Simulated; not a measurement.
A set of cells, compared by their density of states at the Fermi level.

Cell A: a periodic stack of composition Co5Si24, 3.23 g/cm³, strained in plane, with a, b and their angle held at those of CoSi2 (Fm-3m); spin state with PBE: no moments, k-point mesh 7×7×1.
```
CELL_PARAMETERS angstrom
      3.78976     0.00000     0.00037
     -1.89488     3.28203    -0.00037
     -1.89116     1.09186    40.08531
ATOMIC_POSITIONS crystal
  Co 0.00086 0.99914 0.00341
  Si 0.33927 0.66073 0.01856
  Si 0.02016 0.97984 0.06022
  Co 0.35972 0.64028 0.07884
  Si 0.69938 0.30062 0.09785
  Si 0.37897 0.62103 0.13687
  Co 0.71859 0.28141 0.15577
  Si 0.05821 0.94179 0.17468
  Si 0.73781 0.26219 0.21370
  Co 0.07746 0.92254 0.23271
  Si 0.41702 0.58298 0.25133
  Si 0.09791 0.90209 0.29299
  Co 0.43632 0.56368 0.30814
  Si 0.45526 0.54474 0.36521
  Si 0.12934 0.87066 0.38755
  Si 0.14892 0.85108 0.44647
  Si 0.82250 0.17750 0.46726
  Si 0.84213 0.15787 0.52619
  Si 0.51566 0.48434 0.54680
  Si 0.53528 0.46472 0.60572
  Si 0.20879 0.79121 0.62631
  Si 0.22839 0.77161 0.68523
  Si 0.90190 0.09810 0.70583
  Si 0.92153 0.07847 0.76475
  Si 0.59505 0.40495 0.78536
  Si 0.61469 0.38531 0.84429
  Si 0.28826 0.71174 0.86507
  Si 0.30784 0.69216 0.92400
  Si 0.98192 0.01808 0.94633
```

Cell B: a periodic stack of composition Co5Si26, 3.21 g/cm³, strained in plane, with a, b and their angle held at those of Si (diamond, Fd-3m); spin state with PBE: no moments, k-point mesh 11×11×1.
```yaml
crystal:
  lattice:
    - [3.86787, 0.00000, 0.00004]
    - [-1.93393, 3.34967, -0.00004]
    - [1.93434, -1.11679, 40.95169]
  atoms:
    - { symbol: Si, position: [0.67090, 0.32910, 0.98738] }
    - { symbol: Co, position: [0.99879, 0.00121, 0.00370] }
    - { symbol: Si, position: [0.32745, 0.67255, 0.01773] }
    - { symbol: Si, position: [0.98045, 0.01955, 0.05870] }
    - { symbol: Co, position: [0.30844, 0.69156, 0.07473] }
    - { symbol: Si, position: [0.63553, 0.36447, 0.09346] }
    - { symbol: Si, position: [0.28943, 0.71057, 0.13171] }
    - { symbol: Co, position: [0.61676, 0.38324, 0.14973] }
    - { symbol: Si, position: [0.94408, 0.05592, 0.16775] }
    - { symbol: Si, position: [0.59799, 0.40201, 0.20599] }
    - { symbol: Co, position: [0.92508, 0.07492, 0.22472] }
    - { symbol: Si, position: [0.25307, 0.74693, 0.24075] }
    - { symbol: Si, position: [0.90607, 0.09393, 0.28173] }
    - { symbol: Co, position: [0.23472, 0.76528, 0.29576] }
    - { symbol: Si, position: [0.56262, 0.43738, 0.31208] }
    - { symbol: Si, position: [0.54328, 0.45672, 0.37023] }
    - { symbol: Si, position: [0.20355, 0.79645, 0.38942] }
    - { symbol: Si, position: [0.18424, 0.81576, 0.44733] }
    - { symbol: Si, position: [0.84449, 0.15551, 0.46660] }
    - { symbol: Si, position: [0.82521, 0.17479, 0.52443] }
    - { symbol: Si, position: [0.48545, 0.51455, 0.54371] }
    - { symbol: Si, position: [0.46616, 0.53384, 0.60153] }
    - { symbol: Si, position: [0.12640, 0.87360, 0.62081] }
    - { symbol: Si, position: [0.10711, 0.89289, 0.67864] }
    - { symbol: Si, position: [0.76735, 0.23265, 0.69792] }
    - { symbol: Si, position: [0.74807, 0.25193, 0.75575] }
    - { symbol: Si, position: [0.40831, 0.59169, 0.77502] }
    - { symbol: Si, position: [0.38903, 0.61097, 0.83285] }
    - { symbol: Si, position: [0.04927, 0.95073, 0.85212] }
    - { symbol: Si, position: [0.02996, 0.97004, 0.91003] }
    - { symbol: Si, position: [0.69023, 0.30977, 0.92923] }
```

Computed with an electronic-structure code (plane waves, PAW), the program's default PAW set, cutoff 420 eV, 500 eV for r2SCAN. The structures are at rest with PBE, within the held lattices; other levels are single points on them. Neutral cells; Fermi-Dirac smearing of at most 0.10 eV in the solids, energies taken to zero width. The lattices are those relaxed with PBE or held as stated, so at other levels the solids can be strained, which adds to the spread. Larger cells are relaxed from a start prepared with the learned potential CHGNet, on a coarser mesh till forces fall under 0.03 eV/Å, which some starts already meet. The structures are the rest points that the relaxations reached, not proven lowest. No correction for cell size. A dispersion term ran beside these levels; it doesn't touch the electrons. Both spins, broadened by a Gaussian of 0.2 eV on the run's mesh.

Problem. Predict the density of states at the Fermi level (states/eV per atom) of each cell with r2SCAN.

Solution. 
```json
[
 {"system": "A", "r2SCAN": "0.28"},
 {"system": "B", "r2SCAN": "0.18"}
]
```

With r2SCAN the value of A exceeds that of B by 0.1 states/eV per atom.

Problem. How do the other levels compare?

Solution. 
```tsv
cell	PBE
A	0.31
B	0.21
```

With PBE the value of A exceeds that of B by 0.1 states/eV per atom.

The program is a first-principles code.
